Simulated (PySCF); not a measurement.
C3H6O2Si, SMILES O=C1[SiH2]O[C@@H]1C. Heavy atoms are numbered as in [CH3:1][C@H:2]1[O:3][SiH2:4][C:5]1=[O:6]. Hydrogens are named by the atom that carries them.

Coordinates come from a PBE0-D3(BJ)/def2-SVP optimisation. The structure was generated by enumeration; whether it is a known compound was not checked.

These are HF/def2-TZVP in PySCF values and carry that method's errors.

Atomic charges (e), one atom of each kind:

```tsv
atom	Löwdin	IAO	meta-Löwdin	Mulliken
C1 (CH3)	-0.26	-0.36	-0.28	(withheld)
C2 (CH)	-0.30	0.10	0.13	0.29
O3	0.00	-0.75	-0.72	-0.56
Si4 (SiH2)	0.38	1.08	0.93	0.57
C5	-0.32	0.19	0.22	0.05
O6	0.10	-0.44	-0.43	-0.38
H on C1	0.13	0.14	0.11	(withheld)
H on C2	0.14	0.13	0.10	(withheld)
H on Si4	-0.05	-0.17	-0.13	(withheld)
```

**Question.** Fill in the missing entries. (Estimate from the structure and the level; the computed values follow.)

**Answer.** 
- C1 (CH3), Mulliken: -0.34
- H on C1, Mulliken: 0.12
- H on C2, Mulliken: 0.09
- H on Si4, Mulliken: -0.03

Computed Mayer and Wiberg (Löwdin basis) orders of the bonds:
```json
[
 {"bond": "C1–C2", "Mayer": "1.00", "Wiberg": "1.26"},
 {"bond": "C2–O3", "Mayer": "0.91", "Wiberg": "1.39"},
 {"bond": "O3–Si4", "Mayer": "1.02", "Wiberg": "1.38"},
 {"bond": "C2–C5", "Mayer": "0.83", "Wiberg": "1.10"},
 {"bond": "Si4–C5", "Mayer": "0.96", "Wiberg": "0.96"},
 {"bond": "C5–O6", "Mayer": "2.01", "Wiberg": "2.78"}
]
```
